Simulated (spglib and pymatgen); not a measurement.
```cif
data_H2Ca10P6
_chemical_formula_sum 'Ca10 H2 P6'
_space_group_name_H-M_alt 'P63/mcm'
_space_group_IT_number 193
_space_group_name_Hall '-P 6c 2'
_cell_length_a 8.25952
_cell_length_b 8.25952
_cell_length_c 6.56087
_cell_angle_alpha 90.000
_cell_angle_beta 90.000
_cell_angle_gamma 120.000
loop_
_atom_site_label
_atom_site_type_symbol
_atom_site_symmetry_multiplicity
_atom_site_Wyckoff_symbol
_atom_site_fract_x
_atom_site_fract_y
_atom_site_fract_z
_atom_site_occupancy
Ca1 Ca 4 d 0.33333 0.66667 0.00000 1
Ca2 Ca 6 g 0.24914 0.24914 0.25000 1
H1 H 2 b 0.00000 0.00000 0.00000 1
P1 P 6 g 0.60947 0.60947 0.25000 1
```

Question: Describe the stacking of atomic layers parallel to (100) and the surface mesh of an ideal cut.

Answer: Surface mesh 6.561 Å × 8.260 Å, angle 90.0°, area 54.19 Å². The stacking repeats (up to a lateral shift) every 7.153 Å. Layers (atoms within 0.1 Å grouped), per mesh:

| layer | height (Å) | atoms | gap to next (Å) |
|---|---|---|---|
| 1 | 0.00 | Ca2 | 0.60 |
| 2 | 0.60 | Ca2 | 0.41 |
| 3 | 1.01 | P2 | 1.57 |
| 4 | 2.58 | P2 | 0.41 |
| 5 | 2.99 | Ca2 | 0.60 |
| 6 | 3.59 | Ca2 | 1.78 |
| 7 | 5.37 | Ca2 H2 P2 | 1.78 |

The structure is the DFT-relaxed one (GGA, GGA+U or r2SCAN) of Materials Project entry mp-1105373. Worked out with spglib and pymatgen to 0.01 Å.
